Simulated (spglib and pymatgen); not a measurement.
Si2H2O3: a form to analyse

The cell below is in an arbitrary setting: basis, origin, orientation and order of atoms are not standard.

```
CELL_PARAMETERS angstrom
     -9.46410     5.46410    -5.16977
      4.73205     2.73205     5.16977
      0.00000     5.46410    -5.16977
ATOMIC_POSITIONS crystal
  H  0.76746 0.92378 0.07625
  H  0.11369 0.24305 0.59136
  H  0.79372 0.81067 0.39692
  H  0.00128 0.64504 0.02373
  H  0.14065 0.13134 0.91062
  H  0.97502 0.75815 0.70306
  H  0.65505 0.32578 0.50862
  H  0.62809 0.43748 0.18936
  O  0.18569 0.31689 0.20543
  O  0.13746 0.47283 0.98852
  O  0.07599 0.72294 0.29370
  O  0.42761 0.62897 0.27559
  O  0.31970 0.02812 0.36157
  O  0.11553 0.55881 0.51751
  O  0.65321 0.01001 0.58247
  O  0.69275 0.84588 0.80628
  O  0.63128 0.09599 0.11146
  O  0.58305 0.25193 0.89455
  O  0.44904 0.54070 0.73841
  O  0.34113 0.93985 0.82439
  Si 0.65053 0.80210 0.62565
  Si 0.20843 0.43253 0.40188
  Si 0.54255 0.20875 0.14028
  Si 0.56031 0.13630 0.69810
  Si 0.13590 0.69412 0.03230
  Si 0.22619 0.36007 0.95970
  Si 0.11821 0.76672 0.47433
  Si 0.63284 0.87470 0.06768
```

### Question
What is the symmetry of this crystal? Give space group, standard cell and sites.

### Answer
Trigonal, point group -3, Pearson symbol hR28; the primitive cell holds 28 atoms. Sites, in one of the equivalent choices of origin:

Space group R-3, hexagonal axes (No. 148); a = 9.464 Å, b = 9.464 Å, c = 15.509 Å, α = 90.00°, β = 90.00°, γ = 120.00°

```
atom  site  symmetry       x       y       z
----  ----  --------  ------  ------  ------
Si     18f         1  0.1258  0.3596  0.1080
Si      6c        3.  0.0000  0.0000  0.3241
H      18f         1  0.0140  0.1936  0.0767
H       6c        3.  0.0000  0.0000  0.2293
O      18f         1  0.1847  0.0573  0.3586
O      18f         1  0.0239  0.4208  0.1677
```

Coordinates from mp-24431 of the Materials Project (computed, not measured). (spglib and pymatgen; tolerance 0.01 Å.)
